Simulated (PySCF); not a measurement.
Gas-phase reaction: 2 borazine + 3 H₂ → 3 B₂H₆ + 6 N

Energies from PySCF (xtb for GFN2), thermal terms from the rigid-rotor harmonic-oscillator model, ideal gas at 1 bar. † marks an energy on the PBE0/def2-TZVP geometry and frequencies; other levels use their own. MP2 freezes the core. Open shells (unrestricted): N (multiplicity 4); the rest are closed-shell singlets. GFN2 has no spin-polarisation term. MP2 isn't extrapolated to the basis-set limit.

GFN2-xTB gives ΔH°(298 K) = 5828 kJ.

**Question.** What do PBE/def2-SVP, MP2/def2-SVP†, HF/def2-TZVP† give?

**Answer.** PBE/def2-SVP: 4212 kJ; MP2/def2-SVP†: 3827 kJ; HF/def2-TZVP†: 2491 kJ. For scale, ΔH°(298 K) is 5828 kJ at this level, 3985 kJ at ωB97M-V/def2-TZVP†, and runs from 2395 to 5828 kJ over the 18 levels computed († marks an energy on the PBE0/def2-TZVP geometry).
